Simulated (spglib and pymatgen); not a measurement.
## GdTlS2 in R-3m

Space group R-3m, hexagonal axes (No. 166); a = b = 4.067 Å, c = 22.461 Å, α = β = 90.00°, γ = 120.00°

```json
[
 {"atom": "Gd", "site": "3a", "symmetry": "-3m", "x": "0.0000", "y": "0.0000", "z": "0.0000"},
 {"atom": "Tl", "site": "3b", "symmetry": "-3m", "x": "0.0000", "y": "0.0000", "z": "0.5000"},
 {"atom": "S", "site": "6c", "symmetry": "3m", "x": "0.0000", "y": "0.0000", "z": "0.2666"}
]
```

Do the factor-group analysis of the Γ-point phonons.

Point group -3m, 4 atoms in the primitive cell, 12 modes. Γ = A1g + Eg + 3A2u + 3Eu. Acoustic: A2u + Eu. IR active: 2A2u + 2Eu. Raman active: A1g + Eg. Silent: none. (Labels as in phonopy's character tables, standard setting.)

Coordinates from mp-557655 of the Materials Project (computed, not measured). (spglib and pymatgen; tolerance 0.01 Å.)
